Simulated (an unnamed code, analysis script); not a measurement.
# Integrating the holding field of FePt (Tetraferroplatinum)

Runs at fixed total moment give both an energy and the field that holds the moment. Check by hand that one is the integral of the other for FePt (Tetraferroplatinum), and predict a withheld energy.

Main program and level: unnamed code; PBE, norm-conserving pseudopotentials.

### Step 1. Set-up

It takes space group P4/mmm (No. 123, tetragonal). The conventional cell has a = 2.724 Å, b = 2.724 Å, c = 3.720 Å, α = 90.00°, β = 90.00°, γ = 90.00°. Nearest to Fe lie 8 Pt at 2.68 Å and 4 Fe at 2.72 Å. Nearest to Pt lie 8 Fe at 2.68 Å and 4 Pt at 2.72 Å. Farther neighbours are not listed.

### Step 2. One of the runs

Contents of input.yaml:

```yaml
crystal:
  lattice:
    - [2.7235, 0.0, 0.0]
    - [0.0, 2.7235, 0.0]
    - [0.0, 0.0, 3.72]
  atoms:
    - { symbol: Fe, position: [0.0, 0.0, 0.0], spin: 0.364 }
    - { symbol: Pt, position: [0.5, 0.5, 0.5] }
magnetization:
  spin_polarized: true
  initial_magnetization: 0.364
  spin_locking: { lock_magnetization: hard }
kpoints:
  mp_grid: { grid: [14, 14, 10] }
hamiltonian:
  xc: pbe
  pseudopotentials: { kind: nc }
scf:
  occupations: { method: fermi_dirac, width: 0.1 }
  max_iter: 120
  convergence: { dr2_threshold: 1.0e-08 }
basis:
  ecutwfc: 1224.512381
```

The run is started by

```console
$ dft run input.yaml --threads 1 --pin off --max-ram 2560MiB --backend cpu --events-out ev --progress --plain --runs-dir out
```

Numbers of over 12 decimals in the logs are rounded to 6 here.

The log of the run:

```text
Engine: dft, aarch64-unknown-linux-gnu
Pseudopotentials: kind: nc
Pseudopotential: Fe, nc, valence charge 16, recommended cutoff 1224.512381 eV (normal), Fe.nc.paw
Pseudopotential: Pt, nc, valence charge 18, recommended cutoff 1142.878222 eV (normal), Pt.nc.paw
Functional definition: PBE
  parameter kappa = 0.804
  parameter beta = 0.066725
  exchange = pbe_x(kappa = kappa, mu = beta*pi^2/3)
[...]
Fermi energy:    20.552052 (↑ 20.473436, ↓ 20.630668) eV
--- Per-component energies (eV) ---
  E_band       = -364.844622
  E_kinetic    = 2572.011999
  E_local      = -4785.169837  (includes V_loc(G=0)·N_el)
  E_nonlocal   = 32.194286
  E_hartree    = 1393.580828
  E_xc         = -1281.390226
  E_vxc        = -971.041677  (∫ρ·V_xc dr)
  E_ewald      = -5020.174440
  E_smearing   = -0.147369  (= −TS)
  E_closure    = 0.000000  (closes the sum)
  Σ components = -7089.094758   (vs F -7089.094758, Δ=0.00e0)
[key lines of the parts left out:]
SCF converged after 19 iterations
Magnetization: 0.3640 μB (17.1820 up, 16.8180 down)
Free energy (F): -7089.094758 eV
```

The job ended after 85 s (1 thread of Arm Neoverse V2, shared host; peak memory 0.81 GiB).

### Step 3. The table

The runs differ in the fixed total moment M alone. Energies count from a run without spin. The field is B = (E_F↑ − E_F↓)/2μB.

| M (μB a cell) | E (meV a cell) | B (T) |
| --- | --- | --- |
| 0.364 | -14.86 | -1358 |
| 0.727 | ? | -2487 |
| 1.091 | -119.25 | -3564 |
| 1.455 | -205.28 | -4585 |
| 1.818 | -310.71 | -5396 |
| 2.182 | -429.16 | -5749 |
| 2.545 | -547.52 | -5365 |
| 2.909 | -646.42 | -3756 |
| 3.273 | -691.73 | -180 |
| 3.636 | -642.37 | 5135 |
| 4 | -458.38 | 12734 |

Wanted: E at M = 0.727 μB.

### Step 4. The relation

Moving δN electrons from the down to the up channel costs (E_F↑ − E_F↓) δN and raises M by 2 μB δN, so dE/dM = (E_F↑ − E_F↓)/2μB = B, and one tesla is 0.05788 meV per μB. Between neighbours the trapezoid rule gives ΔE ≈ ½ (B₁ + B₂) ΔM × 0.05788:

| from M | to M | ΔE by the rule (meV) | ΔE of the runs (meV) |
| --- | --- | --- | --- |
| 0.364 | 0.727 | -40.40 | ? |
| 0.727 | 1.091 | -63.75 | ? |
| 1.091 | 1.455 | -85.85 | -86.03 |
| 1.455 | 1.818 | -104.86 | -105.43 |
| 1.818 | 2.182 | -117.41 | -118.46 |
| 2.182 | 2.545 | -116.77 | -118.35 |
| 2.545 | 2.909 | -96.09 | -98.90 |
| 2.909 | 3.273 | -41.46 | -45.30 |
| 3.273 | 3.636 | 52.06 | 49.36 |
| 3.636 | 4 | 188.25 | 183.98 |

So E(0.727) ≈ -14.86 + ½ × (-1358 + -2487) × 0.363 × 0.05788 = -55.26 meV.

### Step 5. Where the field vanishes

B changes sign from negative to positive between 3.273 and 3.636 μB, a minimum of E. Linear interpolation puts B = 0 at M = 3.273 + 180 × 0.363 / 5315 = 3.29 μB.

### Step 6. Results

```json
{
  "predicted energy": "-55.3 meV",
  "computed energy": "-55.5 meV",
  "moment at B = 0, by hand and by a free run": "3.29 and 3.29 μB"
}
```

What this shows: The rule predicts -55.26 meV, and the run gave -55.46 meV; the trapezoid rule takes B as linear between the points. A free run settled at 3.29 μB, against 3.29 μB by hand. Only parallel starts were used; spin–orbit coupling and spin fluctuations are left out. Energies are free energies at a smearing of 0.1 eV, and with partly filled levels differences shift, at times strongly, as the smearing goes to zero.

[Logs and program files are shortened in this print: banners, set-up blocks, solver, clock and traceback lines can be left out without a mark of their own.]

[Logs are printed without paths, hosts, clocks, repeated set-up lines and the standing remarks that a program may print on its own settings, such as how far it seeks lower states.]

[Hosts, paths, dates, database ids (printed as entryN), source tags and the programs' standing remarks are cut or masked in the printed files.]
